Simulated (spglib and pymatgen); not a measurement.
Film: Nd, Fm-3m (No. 225), a = b = c = 5.2098 Å, α = β = γ = 90.00°.

Substrate: SrTiO3, Pm-3m (No. 221), a = b = c = 3.9127 Å, α = β = γ = 90.00°; face (001).

Question: How well do low-index faces of Nd match SrTiO3 (001)? Give a small common cell within about 3 % in length and 1 % in angle.

Answer: One answer among several that fit: lattice matching after Zur and McGill, cells up to 250 Å², about 3 % in length and 1 % in angle, strain as put on the film; geometry alone, chemistry at the interface ignored.

```tsv
film face	film meshes	substrate meshes	area (Å²)	side 1 (Å)	side 2 (Å)	angle (°)	strain 1 (%)	strain 2 (%)
(001)	9	8	122.5	11.07	11.07	90.0	+0.1	+0.1
(110)	none	–	–	–	–	–	–	–
(111)	21	16	244.9	11.07	22.81	76.0	+0.1	-0.8
(211)	none	–	–	–	–	–	–	–
```

SrTiO3: The structure is the DFT-relaxed one (GGA, GGA+U or r2SCAN) of Materials Project entry mp-5229.

Coordinates from mp-159 of the Materials Project (computed, not measured). (spglib and pymatgen; tolerance 0.01 Å.)
